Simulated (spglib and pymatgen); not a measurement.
```
Ba2LiGe3
1.0
    0.00000     7.72802     9.84502
    4.44726     0.00000     9.84502
    4.44726     7.72802     0.00000
Ba Li Ge
8 4 12
Direct
  0.37590   0.37590   0.62410
  0.62410   0.62410   0.37590
  0.87410   0.87410   0.62590
  0.62590   0.62590   0.87410
  0.12284   0.12284   0.87716
  0.87716   0.87716   0.12284
  0.12716   0.12716   0.37284
  0.37284   0.37284   0.12716
  0.66788   0.33212   0.66788
  0.33212   0.66788   0.33212
  0.58212   0.91788   0.58212
  0.91788   0.58212   0.91788
  0.15897   0.83323   0.67819
  0.83323   0.15897   0.32961
  0.32961   0.67819   0.83323
  0.67819   0.32961   0.15897
  0.09103   0.41677   0.57181
  0.41677   0.09103   0.92039
  0.92039   0.57181   0.41677
  0.57181   0.92039   0.09103
  0.08701   0.41299   0.08701
  0.41299   0.08701   0.41299
  0.16299   0.83701   0.16299
  0.83701   0.16299   0.83701
```

Q: Compute the reciprocal basis b1, b2, b3 (a_i·b_j = 2π δ_ij).

A: rows in 1/Å:
```
-0.7064   0.4065   0.3191
 0.7064  -0.4065   0.3191
 0.7064   0.4065  -0.3191
```

Zone volume 0.3665 Å⁻³.

Q: Reduce the Γ-centred 6×6×6 Monkhorst–Pack mesh by symmetry and time reversal: how many points are left?

A: 46 of 216.

Structure: Materials Project mp-17491, relaxed with DFT. Worked out with spglib and pymatgen to 0.01 Å.
